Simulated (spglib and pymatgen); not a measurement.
HfScGe4: orthorhombic, a = 3.7508 Å, b = 3.8114 Å, c = 15.1349 Å, α = 90.00°, β = 90.00°, γ = 90.00°.

Question: Give the spacings of the planes (130) and (3 3 -2) and the angle between them.

Answer: d(130) = 1.203 Å, d(3 3 -2) = 0.885 Å, angle between normals 27.5°; both lie in the zone [-3 1 -3].

Question: Compute d for (0 2 -1) and (3 -2 0) and their interplanar angle.

Answer: d(0 2 -1) = 1.891 Å, d(3 -2 0) = 1.045 Å, angle between normals 123.0°; both lie in the zone [-2 -3 -6].

Question: Give the spacings of the planes (120) and (1 1 -2) and the angle between them.

Answer: d(120) = 1.699 Å, d(1 1 -2) = 2.521 Å, angle between normals 26.6°; both lie in the zone [-4 2 -1].

Coordinates from mp-1224337 of the Materials Project (computed, not measured). By spglib and pymatgen, symprec 0.01 Å.
